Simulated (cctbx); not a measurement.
# Reading a Patterson map

Space group C2/m (no. 12), a = 12.7580 Å, b = 3.2880 Å, c = 18.5420 Å, α = 90.00°, β = 109.74°, γ = 90.00°, content Pd2 Nb8 Fe4 S24.

The data are simulated with cctbx, not measured: Ag Kα, λ = 0.56087 Å, to d = 0.75 Å, 50 % of the full sphere, strongest reflection 5000 counts, noise from counting, a 6 % proportional error and a noise floor of 2 counts (s.d.); no absorption.

Patterson synthesis, origin scaled to 1000:

```text
Patterson group C 1 2/m 1
      u       v       w   height  length (A)
  0.000   0.000   0.000   1000.0     0.00
  0.115   0.500   0.144    429.8     3.05
  0.244   0.500   0.403    298.0     7.25
  0.136   0.500   0.453    269.5     8.14
  0.125   0.000   0.258    266.0     4.51
  0.232   0.000   0.284    257.2     5.10
  0.029   0.000   0.317    151.4     5.76
  0.013   0.500   0.191    143.9     3.86
  0.029   0.000   0.874    142.7     2.49
  0.089   0.500   0.270    142.2     5.01
  0.067   0.500   0.640    138.6     7.20
  0.025   0.500   0.125    137.6     2.77
  0.092   0.500   0.946    136.2     2.43
  0.190   0.000   0.082    135.0     2.39
```

Q: Assign the vectors.

A peak at u stands for all pairs with xi − xj = u, with weight Σ ZiZj against Σ Z² = 26528 at the origin. Peak heights follow these weights only roughly, since form factors, motion and series ripples differ, all vectors within 0.55 Å of a peak are counted as merged into it though the farther ones add only part of their weight, and F(000) is left out, which lowers the whole map:

| u | v | w | shortest length (Å) | height | 1000 ΣZiZj/ΣZ² | pairs in the cell |
| --- | --- | --- | --- | --- | --- | --- |
| 0.115 | 0.500 | 0.144 | 3.06 | 430 | 522 | 4 × Pd–Nb, 4 × Nb–Fe, 8 × S–S |
| 0.244 | 0.500 | 0.403 | 7.25 | 298 | 284 | 4 × Pd–Nb |
| 0.136 | 0.500 | 0.453 | 8.15 | 270 | 292 | 4 × Nb–Nb, 4 × S–S |
| 0.125 | 0.000 | 0.258 | 4.50 | 266 | 253 | 4 × Nb–Nb |
| 0.232 | 0.000 | 0.284 | 5.10 | 257 | 307 | 4 × Pd–Fe, 2 × Nb–Nb |
| 0.029 | 0.000 | 0.317 | 5.76 | 151 | 277 | 4 × Nb–Fe, 12 × S–S |
| 0.013 | 0.500 | 0.191 | 3.86 | 144 | 165 | 2 × Nb–Nb, 4 × S–S |
| 0.029 | 0.000 | 0.874 | 2.49 | 143 | 210 | 4 × Pd–S, 4 × Nb–S |
| 0.089 | 0.500 | 0.270 | 5.02 | 142 | 210 | 4 × Pd–S, 4 × Nb–S |
| 0.067 | 0.500 | 0.640 | 7.08 | 139 | 261 | 8 × Nb–S, 4 × Fe–S |

The table stops at ten peaks or at a height of 45, below which ripples compete. In the model behind the data Pd, the heaviest element, has 1 independent site: (0, 0, 0), up to an allowed shift of origin. No listed peak is a Pd–Pd vector, so the position follows from the cell content and the cross vectors. Elements of similar Z can't be told apart from the map alone. The whole model:

| atom | mult. | x | y | z | Ueq (Å²) |
| --- | --- | --- | --- | --- | --- |
| Pd1 | 2 | 0 | 0 | 0 | 0.0106 |
| Nb1 | 4 | 0.6201 | 0 | 0.1456 | 0.0124 |
| Nb2 | 4 | 0.7443 | 0 | 0.4037 | 0.0094 |
| Fe1 | 4 | 0.2745 | 1/2 | 0.7201 | 0.0229 |
| S1 | 4 | 0.8797 | 1/2 | 0.3856 | 0.0157 |
| S2 | 4 | 0.8082 | 0 | 0.2381 | 0.0194 |
| S3 | 4 | 0.0362 | 0 | 0.8844 | 0.0148 |
| S4 | 4 | 0.6912 | 1/2 | 0.0723 | 0.0208 |
| S5 | 4 | 0.8630 | 0 | 0.5462 | 0.0165 |
| S6 | 4 | 0.8996 | 1/2 | 0.7200 | 0.0185 |

This is a model crystal, built by substitution and not relaxed, with assumed displacement parameters.

Cost of the run (cctbx, Patterson map, Nb4Fe2PdS12): 0.22 s of wall time on 1 thread of Arm Neoverse V2, shared host.

[Logs are printed without paths, hosts, clocks, repeated set-up lines and the standing remarks that a program may print on its own settings, such as how far it seeks lower states.]
